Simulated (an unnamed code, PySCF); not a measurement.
Conformers of C2H6O2 (SMILES OCCO), B3LYP-D3(BJ)/def2-TZVP minima from an xTB search, which can miss the lowest.
Conformer 1 (charge 0, multiplicity 1):
```xyz
10

O      1.6590    -0.4924     0.1317
C      0.7368     0.5840     0.1295
C     -0.6245     0.1534    -0.3699
O     -1.0979    -0.8471     0.5351
H      1.2323    -1.2199     0.6012
H      0.6318     1.0129     1.1345
H      1.1449     1.3529    -0.5282
H     -0.5311    -0.2541    -1.3823
H     -1.3040     1.0142    -0.3940
H     -1.8474    -1.3039     0.1424
```

Correlated levels freeze the cores. CBS: X⁻³ extrapolation of the correlation energy, Hartree–Fock from the larger set. MP2 and its Hartree–Fock in cc-pVQZ are density fitted. Rows in 6-31G* carry no dispersion term and start afresh at each structure (6-31G* with six Cartesian d functions).

Run with the unnamed code (Gaussian basis) for Hartree–Fock, density functionals and correlated methods; PySCF for 6-31G* rows. Values without a source in brackets are computed.

Electronic energies of 5 conformers above conformer 1 (kcal/mol):

```tsv
level	conformer 1	conformer 2	conformer 3	conformer 4	conformer 5
PBE/def2-TZVPP	0.00	-0.07	2.48	2.60	2.50
B3LYP/6-31G*	0.00	-0.12	2.55	2.80	3.04
wB97M-V/def2-TZVPP	0.00	0.26	2.78	2.99	2.86
MP2/CBS(cc-pVTZ, cc-pVQZ) + ΔCCSD(T)/cc-pVTZ	0.00	0.37	2.64	2.83	3.00
```

**Question.** Give Boltzmann populations at 298.15 K for each level, counting each conformer once and leaving out zero-point, thermal and symmetry terms.

**Answer.** 
Weights exp(−E/RT) with RT = 0.5925 kcal/mol, divided by their sum:
- PBE/def2-TZVPP: 46 %, 52 %, 1 %, 1 %, 1 %
- B3LYP/6-31G*: 44 %, 55 %, 1 %, 0 %, 0 %
- wB97M-V/def2-TZVPP: 60 %, 39 %, 1 %, 0 %, 0 %
- MP2/CBS(cc-pVTZ, cc-pVQZ) + ΔCCSD(T)/cc-pVTZ: 64 %, 34 %, 1 %, 1 %, 0 %
The share of conformer 1 runs from 44 to 64 % over these levels.

The unnamed code is a first-principles code.
